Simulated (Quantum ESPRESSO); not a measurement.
**Quantum ESPRESSO run on HfC (I4mm, 2 atoms in the cell): self-consistent single point**

Method: LDA (PZ), PSlibrary PAW (LDA) pseudopotentials (plane waves; Quantum ESPRESSO).

The input file:

```fortran
&control
   calculation = 'scf',
   prefix = 'pwscf',
   outdir = './tmp/',
   pseudo_dir = './',
   verbosity = 'high',
   tprnfor = .true.,
   tstress = .true.,
/
&system
   ibrav = 0,
   nat = 2,
   ntyp = 2,
   ecutwfc = 55,
   ecutrho = 495,
   occupations = 'smearing',
   smearing = 'fermi-dirac',
   degauss = 0.0073499,
/
&electrons
   conv_thr = 1.0d-10,
   mixing_beta = 0.4,
/
ATOMIC_SPECIES
Hf   178.4900  Hf.pz-spn-kjpaw_psl.1.0.0.UPF
C     12.0110  C.pz-n-kjpaw_psl.1.0.0.UPF
ATOMIC_POSITIONS crystal
Hf    0.01072200    0.01072200   -0.01072200
C     0.50000000    0.50000000    0.50000000
K_POINTS automatic
7 7 7  0 0 0
CELL_PARAMETERS angstrom
   0.00000000     2.33160000     2.33160000
   2.33160000     0.00000000     2.33160000
   2.33160000     2.33160000     0.00000000
```

Log, with long lists cut:

```
     file Hf.pz-spn-kjpaw_psl.1.0.0.UPF: wavefunction(s)  5P renormalized
     file C.pz-n-kjpaw_psl.1.0.0.UPF: wavefunction(s)  2S 2P renormalized
     Message from routine setup:
     using ibrav=0 with symmetry is DISCOURAGED, use correct ibrav instead
     G-vector sticks info
     --------------------
     sticks:   dense  smooth     PW     G-vecs:    dense   smooth      PW
     Sum        1333     583    187                31879     9409    1639

     bravais-lattice index     =            0
     lattice parameter (alat)  =       6.2311  a.u.
     unit-cell volume          =     171.0759 (a.u.)^3
     number of atoms/cell      =            2
     number of atomic types    =            2
     number of electrons       =        16.00
     number of Kohn-Sham states=           12
     kinetic-energy cutoff     =      55.0000  Ry
     charge density cutoff     =     495.0000  Ry
     scf convergence threshold =      1.0E-10
     mixing beta               =       0.4000
     number of iterations used =            8  plain     mixing
     Exchange-correlation= SLA  PZ   NOGX NOGC
                           (   1   1   0   0   0   0   0)

     crystal axes: (cart. coord. in units of alat)
               a(1) = (   0.000000   0.707107   0.707107 )
               a(2) = (   0.707107   0.000000   0.707107 )
               a(3) = (   0.707107   0.707107   0.000000 )

     reciprocal axes: (cart. coord. in units 2 pi/alat)
               b(1) = ( -0.707107  0.707107  0.707107 )
               b(2) = (  0.707107 -0.707107  0.707107 )
               b(3) = (  0.707107  0.707107 -0.707107 )

     ./Hf.pz-spn-kjpaw_psl.1.0.0.UPF
     Pseudo is Projector augmented-wave + core cor, Zval = 12.0
     Shape of augmentation charge: PSQ
     Using radial grid of 1271 points,  6 beta functions with:
     Q(r) pseudized with 0 coefficients

     ./C.pz-n-kjpaw_psl.1.0.0.UPF
     Pseudo is Projector augmented-wave + core cor, Zval =  4.0
     Shape of augmentation charge: PSQ
     Using radial grid of 1073 points,  4 beta functions with:
     Q(r) pseudized with 0 coefficients

     atomic species   valence    mass     pseudopotential
     Hf               12.00   178.49000     Hf( 1.00)
     C                 4.00    12.01100     C ( 1.00)

      8 Sym. Ops. (no inversion) found

   Cartesian axes

     site n.     atom                  positions (alat units)
         1        Hf     tau(   1) = (   0.0000000   0.0000000   0.0151632  )
         2        C      tau(   2) = (   0.7071068   0.7071068   0.7071068  )

   Crystallographic axes

     site n.     atom                  positions (cryst. coord.)
         1        Hf     tau(   1) = (  0.0107220  0.0107220 -0.0107220  )
         2        C      tau(   2) = (  0.5000000  0.5000000  0.5000000  )

     number of k points=    40  Fermi-Dirac smearing, width (Ry)=  0.0073
                       cart. coord. in units 2pi/alat
        k(    1) = (   0.0000000   0.0000000   0.0000000), wk =   0.0058309
        k(    2) = (   0.1010153   0.1010153  -0.1010153), wk =   0.0466472
        k(    3) = (   0.2020305   0.2020305  -0.2020305), wk =   0.0466472
   [... 37 lines left out ...]

     Dense  grid:    31879 G-vectors     FFT dimensions: (  45,  45,  45)

     Smooth grid:     9409 G-vectors     FFT dimensions: (  30,  30,  30)

     Initial potential from superposition of free atoms

     starting charge      15.9984, renormalised to      16.0000

     Self-consistent Calculation

     iteration #  1     ecut=    55.00 Ry     beta= 0.40
     Davidson diagonalization with overlap

---- Real-time Memory Report at c_bands before calling an iterative solver
           148 MiB given to the printing process from OS
            37 MiB allocation reported by mallinfo(arena+hblkhd)
------------------
     ethr =  1.00E-02,  avg # of iterations =  2.3

     total energy              =    -696.03158584 Ry
     estimated scf accuracy    <       0.61589110 Ry

     iteration #  2     ecut=    55.00 Ry     beta= 0.40
     Davidson diagonalization with overlap

---- Real-time Memory Report at c_bands before calling an iterative solver
           178 MiB given to the printing process from OS
            64 MiB allocation reported by mallinfo(arena+hblkhd)
------------------
     ethr =  3.85E-03,  avg # of iterations =  2.3

     total energy              =    -696.20569680 Ry
     estimated scf accuracy    <       0.05938112 Ry

     iteration #  3     ecut=    55.00 Ry     beta= 0.40
     Davidson diagonalization with overlap

---- Real-time Memory Report at c_bands before calling an iterative solver
           180 MiB given to the printing process from OS
            64 MiB allocation reported by mallinfo(arena+hblkhd)
------------------
     ethr =  3.71E-04,  avg # of iterations =  2.1

     total energy              =    -696.21310049 Ry
     estimated scf accuracy    <       0.00515273 Ry

   [... 8 blocks of this kind left out ...]

     iteration # 12     ecut=    55.00 Ry     beta= 0.40
     Davidson diagonalization with overlap

---- Real-time Memory Report at c_bands before calling an iterative solver
           181 MiB given to the printing process from OS
            66 MiB allocation reported by mallinfo(arena+hblkhd)
------------------
     ethr =  1.54E-11,  avg # of iterations =  3.7

     total energy              =    -696.21493520 Ry
     estimated scf accuracy    <          8.6E-09 Ry

     iteration # 13     ecut=    55.00 Ry     beta= 0.40
     Davidson diagonalization with overlap

---- Real-time Memory Report at c_bands before calling an iterative solver
           181 MiB given to the printing process from OS
            66 MiB allocation reported by mallinfo(arena+hblkhd)
------------------
     ethr =  1.54E-11,  avg # of iterations =  4.0

     End of self-consistent calculation

          k = 0.0000 0.0000 0.0000 (  1243 PWs)   bands (ev):

   -46.1537 -14.5971 -14.5971 -14.5966   2.8343  15.6783  15.6783  15.7735
    16.2553  16.4191  16.4191  18.2612

     occupation numbers
     1.0000   1.0000   1.0000   1.0000   1.0000   0.0002   0.0002   0.0001
     0.0000   0.0000   0.0000   0.0000

          k = 0.1010 0.1010-0.1010 (  1197 PWs)   bands (ev):

   -46.1463 -14.7281 -14.6099 -14.6095   3.3314  13.7356  14.3427  14.3887
    16.8944  16.9303  17.2350  20.1211

     occupation numbers
     1.0000   1.0000   1.0000   1.0000   1.0000   1.0000   0.9909   0.9856
     0.0000   0.0000   0.0000   0.0000

   [... 38 blocks of this kind left out ...]

     the Fermi energy is    14.8113 ev

!    total energy              =    -696.21493520 Ry
     estimated scf accuracy    <          1.2E-12 Ry
     smearing contrib. (-TS)   =      -0.00084446 Ry
     internal energy E=F+TS    =    -696.21409074 Ry

     The total energy is F=E-TS. E is the sum of the following terms:
     one-electron contribution =      -6.31110947 Ry
     hartree contribution      =      13.12707149 Ry
     xc contribution           =     -45.85382163 Ry
     ewald contribution        =     -95.10706370 Ry
     one-center paw contrib.   =    -562.06916743 Ry
      -> PAW hartree energy AE =      59.99550527 Ry
      -> PAW hartree energy PS =     -59.93399377 Ry
      -> PAW xc energy AE      =    -605.30383298 Ry
      -> PAW xc energy PS      =      43.17315405 Ry
      -> total E_H with PAW    =      13.18858298 Ry
      -> total E_XC with PAW   =    -607.98450056 Ry

     convergence has been achieved in  13 iterations

     Forces acting on atoms (cartesian axes, Ry/au):

     atom    1 type  1   force =     0.00000000    0.00000000   -0.01253009
     atom    2 type  2   force =     0.00000000    0.00000000    0.01253009

     Total force =     0.017720     Total SCF correction =     0.000001

          total   stress  (Ry/bohr**3)                   (kbar)     P=     -161.65
  -0.00111333   0.00000000  -0.00000000         -163.78        0.00       -0.00
   0.00000000  -0.00111333   0.00000000            0.00     -163.78        0.00
  -0.00000000  -0.00000000  -0.00106987           -0.00       -0.00     -157.38

   JOB DONE.
```

The run converged in 13 iterations.

The starting cell has typed, rounded lattice constants, without a prior relaxation at this level. Its lattice was rescaled by up to half a per cent. One atom was moved a little off its site on purpose. With a pressure of about -16 GPa the cell is away from its equilibrium volume at this level.
